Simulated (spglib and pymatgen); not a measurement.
A powder of Na3Rh(NO2)6 is trigonal.

Simulated powder pattern, Co Kα, λ = 1.79026 Å (kinematic, ideal powder, no thermal factors, no anomalous dispersion; the 18 strongest lines at most, above 1 %, up to 2θ = 90°):

| 2θ (°) | I/Imax (%) |
|---|---|
| 16.18 | 100 |
| 20.07 | 86 |
| 20.51 | 12 |
| 25.53 | 57 |
| 30.37 | 17 |
| 31.27 | 13 |
| 32.69 | 17 |
| 32.97 | 28 |
| 40.79 | 52 |
| 41.93 | 70 |
| 48.74 | 63 |
| 49.93 | 11 |
| 52.45 | 33 |
| 58.35 | 13 |
| 62.34 | 14 |
| 71.25 | 12 |
| 71.54 | 11 |
| 83.03 | 13 |

Q: What lattice and cell parameters give these lines?

A: Centring R, a = b = 8.103 Å, c = 15.084 Å, α = β = 90.00°, γ = 120.00°. Lines: 16.18° (1 0 -1 1), 20.07° (0 1 -1 2), 20.51° (0003), 25.53° (1 1 -2 0), 30.37° (0 2 -2 1), 31.27° (1 0 -1 4), 32.69° (2 0 -2 2), 32.97° (1 1 -2 3), 40.79° (0 2 -2 4), 41.93° (1 2 -3 2), 48.74° (2 1 -3 4), 49.93° (0 3 -3 3)+(3 0 -3 3), 52.45° (2 2 -4 0), 58.35° (0 2 -2 7), 62.34° (1 3 -4 4), 71.25° (1 2 -3 8), 71.54° (4 1 -5 0), 83.03° (3 3 -6 0). The structure behind the pattern has space group R-3m, hexagonal axes (No. 166); the lines alone need not fix it.

The structure is the DFT-relaxed one (GGA, GGA+U or r2SCAN) of Materials Project entry mp-14374. Worked out with spglib and pymatgen to 0.01 Å.
